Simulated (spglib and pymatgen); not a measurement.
Space group P2₁2₁2₁ (No. 19); a = 4.479 Å, b = 16.376 Å, c = 17.098 Å, α = β = γ = 90.00°

| atom | site | symmetry | x | y | z |
|---|---|---|---|---|---|
| Ba | 4a | 1 | 0.7848 | 0.1079 | 0.0903 |
| Ba | 4a | 1 | 0.2410 | 0.4640 | 0.1692 |
| Bi | 4a | 1 | 0.2595 | 0.1281 | 0.5307 |
| Bi | 4a | 1 | 0.2621 | 0.2167 | 0.2972 |
| Se | 4a | 1 | 0.6495 | 0.2915 | 0.1862 |
| Se | 4a | 1 | 0.2648 | 0.0253 | 0.9721 |
| Se | 4a | 1 | 0.2690 | 0.0672 | 0.2285 |
| Se | 4a | 1 | 0.2248 | 0.3997 | 0.3676 |
| Se | 4a | 1 | 0.3038 | 0.6783 | 0.0946 |
| Se | 4a | 1 | 0.3418 | 0.2654 | 0.0695 |

Question: Which reflections appear in the electron diffraction pattern down [011]?

Answer: one of each Friedel pair, out to 0.48 1/Å (kinematic intensities, thin crystal, no double diffraction; above 0.5 % of the strongest):

| hkl | g (1/Å) | d (Å) | I (%) |
|---|---|---|---|
| 0 2 -2 | 0.169 | 5.913 | 0.5 |
| 1 1 -1 | 0.239 | 4.189 | 2.8 |
| 1 -1 1 | 0.239 | 4.189 | 2.8 |
| 0 3 -3 | 0.254 | 3.942 | 9.0 |
| 1 2 -2 | 0.280 | 3.571 | 0.9 |
| 1 -2 2 | 0.280 | 3.571 | 0.9 |
| 1 3 -3 | 0.338 | 2.959 | 8.4 |
| 1 -3 3 | 0.338 | 2.959 | 8.4 |
| 0 4 -4 | 0.338 | 2.957 | 1.2 |
| 0 5 -5 | 0.423 | 2.365 | 1.3 |
| 200 | 0.447 | 2.240 | 100 |
| 2 1 -1 | 0.454 | 2.200 | 1.6 |
| 2 -1 1 | 0.454 | 2.200 | 1.6 |
| 2 2 -2 | 0.477 | 2.094 | 1.2 |
| 2 -2 2 | 0.477 | 2.094 | 1.2 |

Structure: Materials Project mp-27365, relaxed with DFT. Analysis: spglib and pymatgen, 0.01 Å.
